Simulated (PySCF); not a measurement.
Computed properties of C₄H₄BrF, SMILES CC(Br)=C=CF

C₄H₄BrF, SMILES CC(Br)=C=CF. Geometry optimised at r2SCAN-D4/def2-SVP. This is a generated structure with no PubChem entry under its InChIKey; it may be hypothetical. One conformer was computed; it need not be the lowest. All values are computed for the isolated molecule unless a solvent is named; none is compared with measurement here.

**Structure.** All 24 harmonic modes at r2SCAN-D4/def2-SVP (PySCF) are real, so it is a minimum. With heavy atoms numbered as in [CH3:1][C:2]([Br:3])=[C:4]=[CH:5][F:6], the shortest bond between them is C2–C4 at 1.308 Å and the longest C2–Br3 at 1.933 Å.

**Vibrations.** The strongest infrared lines (harmonic, unscaled, degenerate partners summed) lie at 2070 cm⁻¹ (235 km/mol, C 99 %), 1112 cm⁻¹ (177 km/mol, C 66 %, F 27 %), 1073 cm⁻¹ (134 km/mol, C 49 %, H 48 %). The softest mode is at 92 cm⁻¹ and the zero-point energy is 42.1 kcal/mol.

**Electronic structure.** r2SCAN/def2-TZVP (PySCF) places the frontier levels at -6.64 and -1.85 eV, a gap of 4.79 eV, and gives a dipole moment of 2.03 D and a mean polarisability of 74.4 bohr³. PBE/def2-TZVP (PySCF) at the same geometry gives -6.40 and -2.00 eV, so its gap is 0.39 eV narrower. An orbital gap is neither the optical nor the fundamental gap.

**Excitations.** TDDFT-ωB97X/def2-SVPD (PySCF) has S1 at 5.07 eV (244 nm, f = 0.000, dark); the most intense of the 10 singlets computed lies at 7.01 eV (f = 0.94). T1 (TDA) is at 4.10 eV. TDDFT-PBE/def2-SVPD (PySCF) puts S1 at 4.52 eV. No vertical singlet excitation falls in the visible range (under 3.1 eV).

**NMR.** GIAO shifts at PBE0/pcSseg-1 (PySCF) (non-relativistic, atoms alike by connectivity averaged): ¹³C from 32.6 to 205.1 ppm against TMS; ¹H from 2.6 to 7.6 ppm against TMS; ¹⁹F at -150.1 ppm against CFCl3. Without spin–orbit terms, shifts of atoms bonded to Cl or Br come out too high.

**Solvation.** SMD-PBE0/def2-SVP (PySCF) gives -0.4 kcal/mol in water, -5.0 kcal/mol in acetone, -4.8 kcal/mol in acetonitrile (1 M in both phases, gas-phase geometry).
